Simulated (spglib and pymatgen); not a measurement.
```yaml
crystal:
  lattice:
    - [3.59577, -8.97472, 0.00000]
    - [3.59577, 8.97472, 0.00000]
    - [0.00000, 0.00000, 8.72379]
  atoms:
    - { symbol: Cs, position: [0.52825, 0.47175, 0.75000] }
    - { symbol: Cs, position: [0.47175, 0.52825, 0.25000] }
    - { symbol: Cs, position: [0.24104, 0.75896, 0.75000] }
    - { symbol: Cs, position: [0.75896, 0.24104, 0.25000] }
    - { symbol: Ir, position: [0.89028, 0.10972, 0.75000] }
    - { symbol: Ir, position: [0.10972, 0.89028, 0.25000] }
    - { symbol: Cl, position: [0.75592, 0.24408, 0.75000] }
    - { symbol: Cl, position: [0.24408, 0.75592, 0.25000] }
    - { symbol: Cl, position: [0.65183, 0.88139, 0.55778] }
    - { symbol: Cl, position: [0.34817, 0.11861, 0.44222] }
    - { symbol: Cl, position: [0.34817, 0.11861, 0.05778] }
    - { symbol: Cl, position: [0.65183, 0.88139, 0.94222] }
    - { symbol: Cl, position: [0.88139, 0.65183, 0.44222] }
    - { symbol: Cl, position: [0.11861, 0.34817, 0.55778] }
    - { symbol: Cl, position: [0.11861, 0.34817, 0.94222] }
    - { symbol: Cl, position: [0.88139, 0.65183, 0.05778] }
    - { symbol: O, position: [0.99104, 0.00896, 0.75000] }
    - { symbol: O, position: [0.00896, 0.99104, 0.25000] }
```

Question: Write the same structure as an XYZ file.

Answer: 
```xyz
18
Lattice="3.5958 -8.9747 0.0000 3.5958 8.9747 0.0000 0.0000 0.0000 8.7238" Properties=species:S:1:pos:R:3 pbc="T T T"
Cs     3.5958    -0.5071     6.5428
Cs     3.5958     0.5071     2.1809
Cs     3.5958     4.6482     6.5428
Cs     3.5958    -4.6482     2.1809
Ir     3.5958    -7.0053     6.5428
Ir     3.5958     7.0053     2.1809
Cl     3.5958    -4.5936     6.5428
Cl     3.5958     4.5936     2.1809
Cl     5.5131     2.0602     4.8660
Cl     1.6784    -2.0602     3.8578
Cl     1.6784    -2.0602     0.5041
Cl     5.5131     2.0602     8.2197
Cl     5.5131    -2.0602     3.8578
Cl     1.6784     2.0602     4.8660
Cl     1.6784     2.0602     8.2197
Cl     5.5131    -2.0602     0.5041
O      3.5958    -8.8139     6.5428
O      3.5958     8.8139     2.1809
```

Coordinates from mp-1189428 of the Materials Project (computed, not measured). By spglib and pymatgen, symprec 0.01 Å.
